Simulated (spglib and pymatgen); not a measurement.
TbGaPd: one structure

```
TbGaPd
1.0
    6.97375     0.00000     0.00000
    0.00000     4.46715     0.00000
    0.00000     0.00000     7.54989
Tb Ga Pd
4 4 4
Cartesian
  3.35800   1.11679   1.50341
  3.61575   3.35036   6.04648
  0.12887   3.35036   5.27835
  6.84488   1.11679   2.27154
  5.74079   1.11679   6.96621
  1.23296   3.35036   0.58368
  4.71983   3.35036   3.19126
  2.25392   1.11679   4.35863
  5.47126   3.35036   0.71550
  1.50249   1.11679   6.83439
  4.98937   1.11679   4.49045
  1.98438   3.35036   3.05944
```

Give the reciprocal lattice vectors (with 2π) and the volume of the Brillouin zone.

rows in 1/Å:
```
0.9010  0.0000  0.0000
0.0000  1.4065  0.0000
0.0000  0.0000  0.8322
```

Zone volume 1.055 Å⁻³.

How many irreducible k-points remain of a Γ-centred 8×10×6 mesh, with time reversal?

120 of 480.

The structure is the DFT-relaxed one (GGA, GGA+U or r2SCAN) of Materials Project entry mp-12704. Analysis: spglib and pymatgen, 0.01 Å.
